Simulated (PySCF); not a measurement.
Gas-phase reaction: 2 ethylsilane ⇌ 2 SiH4 + C4H8 (isobutene)

Energies from PySCF, thermal terms from the rigid-rotor harmonic-oscillator model, ideal gas at 1 bar. † marks an energy on the PBE0/def2-TZVP geometry and frequencies; other levels use their own. MP2 freezes the core. 6-31G* has spherical d functions here. All species are closed-shell singlets. B3LYP is the form with VWN-RPA correlation. MP2 isn't extrapolated to the basis-set limit; its ΔH°(298 K) is 113.0 kJ in def2-SVP and 122.8 kJ in def2-TZVPP. The harmonic model lacks anharmonicity and excited electronic states, which grow with temperature; levels with a mode under 35 cm⁻¹ are left out. Internal rotation in ethylsilane, C4H8 (isobutene) is treated as a harmonic vibration of one conformer, which makes the entropy rough.

ΔH° and ΔS° at 298 K: B3LYP/def2-TZVP† 96 kJ, 103 J/K; BLYP/def2-TZVP† 81 kJ, 103 J/K; HF/6-31G* 97 kJ, 105 J/K; MP2/def2-SVP† 113 kJ, 103 J/K; PBE/def2-SVP 115 kJ, 104 J/K.

Problem. With the heat capacities included, give log10 K (1 bar) at 800, 1400, 1600, 1800, 2000 K from B3LYP/def2-TZVP†, BLYP/def2-TZVP†, HF/6-31G*, MP2/def2-SVP†, PBE/def2-SVP.

Solution. 
```
T (K)  B3LYP/def2-TZVP†  BLYP/def2-TZVP†  HF/6-31G*  MP2/def2-SVP†  PBE/def2-SVP
-----  ----------------  ---------------  ---------  -------------  ------------
800                -1.0              0.0       -0.9           -2.1          -2.2
1400                1.6              2.1        1.6            0.9           0.9
1600                2.0              2.4        2.0            1.4           1.4
1800                2.3              2.7        2.3            1.8           1.8
2000                2.5              2.9        2.6            2.0           2.0
```
